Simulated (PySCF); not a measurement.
Gas-phase reaction: SiF2 + 2 SiCl → SiCl2F2 + 2 Si

Computed with PySCF and rigid-rotor harmonic-oscillator thermochemistry at 1 bar. † marks an energy on the PBE0/def2-TZVP geometry and frequencies; other levels use their own. Open shells (unrestricted): SiCl (multiplicity 2, electronic degeneracy 4), Si (multiplicity 3, electronic degeneracy 9); the rest are closed-shell singlets. Spin-orbit splitting is ignored; it lowers the true energy and changes the entropy of SiCl, Si. The harmonic model lacks anharmonicity and excited electronic states, which grow with temperature; levels with a mode under 35 cm⁻¹ are left out.

```json
[
 {"level": "BLYP/def2-TZVP†", "ΔE electronic, kJ": "167", "ΔH°(298 K), kJ": "175", "ΔS°(298 K), J/K": "-74", "ΔG°(1200 K), kJ": "253"},
 {"level": "PBE/def2-SVP", "ΔE electronic, kJ": "136", "ΔH°(298 K), kJ": "143", "ΔS°(298 K), J/K": "-73", "ΔG°(1200 K), kJ": "220"},
 {"level": "PBE/def2-TZVP†", "ΔE electronic, kJ": "142", "ΔH°(298 K), kJ": "149", "ΔS°(298 K), J/K": "-74", "ΔG°(1200 K), kJ": "228"},
 {"level": "PBE0/def2-SVP†", "ΔE electronic, kJ": "98", "ΔH°(298 K), kJ": "106", "ΔS°(298 K), J/K": "-74", "ΔG°(1200 K), kJ": "184"},
 {"level": "PBE0/def2-TZVP", "ΔE electronic, kJ": "104", "ΔH°(298 K), kJ": "112", "ΔS°(298 K), J/K": "-74", "ΔG°(1200 K), kJ": "190"},
 {"level": "r2SCAN/def2-TZVP†", "ΔE electronic, kJ": "89", "ΔH°(298 K), kJ": "96", "ΔS°(298 K), J/K": "-74", "ΔG°(1200 K), kJ": "174"},
 {"level": "ωB97M-V/def2-TZVP†", "ΔE electronic, kJ": "124", "ΔH°(298 K), kJ": "131", "ΔS°(298 K), J/K": "-74", "ΔG°(1200 K), kJ": "210"}
]
```
ΔH° is lowest at r2SCAN/def2-TZVP† and highest at BLYP/def2-TZVP†. No reference value is set beside these.
